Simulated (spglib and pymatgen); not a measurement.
```
CELL_PARAMETERS angstrom
      0.00000     3.47409     3.47409
      3.47409     0.00000     3.47409
      3.47409     3.47409     0.00000
ATOMIC_POSITIONS crystal
  Er 0.75000 0.75000 0.75000
  In 0.00000 0.00000 0.00000
  Ni 0.37404 0.87788 0.37404
  Ni 0.37404 0.37404 0.87788
  Ni 0.37404 0.37404 0.37404
  Ni 0.87788 0.37404 0.37404
```

**Question.** Give it as an XYZ file.

**Answer.** 
```xyz
6
Lattice="0.0000 3.4741 3.4741 3.4741 0.0000 3.4741 3.4741 3.4741 0.0000" Properties=species:S:1:pos:R:3 pbc="T T T"
Er     5.2111     5.2111     5.2111
In     0.0000     0.0000     0.0000
Ni     4.3493     2.5989     4.3493
Ni     4.3493     4.3493     2.5989
Ni     2.5989     2.5989     2.5989
Ni     2.5989     4.3493     4.3493
```

Coordinates from mp-1024983 of the Materials Project (computed, not measured). Worked out with spglib and pymatgen to 0.01 Å.
